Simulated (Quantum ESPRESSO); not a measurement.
Field gradients of Cs2RbLaCl6 from the PAW reconstruction of the field gradient on a scalar-relativistic PBE ground state (a modified build of Quantum ESPRESSO, JTH datasets). The input of pw.x:

```
&CONTROL
  calculation = 'scf'
  prefix = 'x'
  pseudo_dir = './pseudo'
  outdir = './out'
  tprnfor = .true.
/
&SYSTEM
  ibrav = 0
  nat = 10
  ntyp = 4
  ecutwfc = 60
  ecutrho = 240
  occupations = 'fixed'
  nbnd = 44
/
&ELECTRONS
  conv_thr = 1e-11
/
ATOMIC_SPECIES
Cs 132.905 Cs.GGA_PBE-JTH.UPF
Rb 85.468 Rb.GGA_PBE-JTH.UPF
La 138.905 La.GGA_PBE-JTH.UPF
Cl 35.450 Cl.GGA_PBE-JTH.UPF
CELL_PARAMETERS angstrom
   -0.000000000000     5.987396150000     5.809552700000
    5.987396150000    -0.000000000000     5.809552700000
    5.987396150000     5.987396150000     0.000000000000
ATOMIC_POSITIONS crystal
Cs     0.750000000000     0.750000000000     0.750000000000
Cs     0.250000000000     0.250000000000     0.250000000000
Rb     0.500000000000     0.500000000000     0.500000000000
La    -0.000000000000     0.000000000000    -0.000000000000
Cl     0.766685169400     0.233314830600     0.233314830600
Cl     0.233314830600     0.766685169400     0.766685169400
Cl     0.233314830600     0.766685169400     0.233314830600
Cl     0.766685169400     0.233314830600     0.766685169400
Cl     0.236702461200     0.236702461200     0.763297538800
Cl     0.763297538800     0.763297538800     0.236702461200
K_POINTS automatic
4 4 4 0 0 0
```
The cell was made here from a computed Materials Project entry: strained by -2 % along the cube axis and by +1 % across it, atoms relaxed (PBE without dispersion, pw.x of Quantum ESPRESSO, symmetry kept). The parent is Cs2RbLaCl6 in Fm-3m; whether this form has been observed was not checked. Stability against distortions was not tested. The run has no spin polarisation.

Vzz is the sum of three terms, each taken along its main axis: the smooth valence density, the ions (nucleus and frozen core) with the augmentation charges of all other spheres, and the all-electron minus smooth density in the atom's own sphere. The split hangs on the datasets.  Cores are frozen. Against all-electron runs on small test molecules, this scheme's |Vzz| missed by −3 to −9 % on Cl. Rb, La had no test against all-electron runs. Spin–orbit coupling is left out, a limit on La.

```csv
site,smooth valence density,ions and other spheres,own sphere,Vzz (a.u.)
Rb (atom 3),-0.030,0.024,[?],[?]
La (atom 4),-0.012,0.013,[?],[?]
"Cl1 (atoms 5, 6, 7, 8)",-0.246,0.251,[?],[?]
"Cl2 (atoms 9, 10)",-0.274,0.274,[?],[?]
```

**Question.** Complete the blanks.

**Answer.** 
- Rb (atom 3), own sphere: -0.203
- Rb (atom 3), Vzz (a.u.): -0.209
- La (atom 4), own sphere: -0.311
- La (atom 4), Vzz (a.u.): -0.310
- Cl1 (atoms 5, 6, 7, 8), own sphere: 0.136
- Cl1 (atoms 5, 6, 7, 8), Vzz (a.u.): 0.141
- Cl2 (atoms 9, 10), own sphere: 0.081
- Cl2 (atoms 9, 10), Vzz (a.u.): 0.081
